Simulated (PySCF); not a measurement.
Gas-phase reaction: SnH₄ + 2 Cl = SnH₂ + 2 HCl

Energies from PySCF (xtb for GFN2), thermal terms from the rigid-rotor harmonic-oscillator model, ideal gas at 1 bar. † marks an energy on the PBE0/def2-TZVP geometry and frequencies; other levels use their own. Open shells (unrestricted): Cl (multiplicity 2); the rest are closed-shell singlets. GFN2 has no spin-polarisation term. Spin-orbit splitting is ignored; it lowers the true energy and changes the entropy of Cl. Sn: scalar-relativistic def2 core potential, no spin-orbit coupling. SnH₂: computed as isolated molecules; such fragments, hydroxides, amides, oligomers or adducts are transient or little studied in the gas.

PBE0/def2-SVP† gives ΔH°(298 K) = -327 kJ.

Task: What do ωB97X-V/def2-TZVP†, GFN2-xTB, PBE0/def2-QZVP† give?

Result: ωB97X-V/def2-TZVP†: -327 kJ; GFN2-xTB: -414 kJ; PBE0/def2-QZVP†: -343 kJ. For scale, ΔH°(298 K) is -327 kJ at this level, -342 kJ at ωB97M-V/def2-TZVP†, and runs from -414 to -198 kJ over the 18 levels computed.
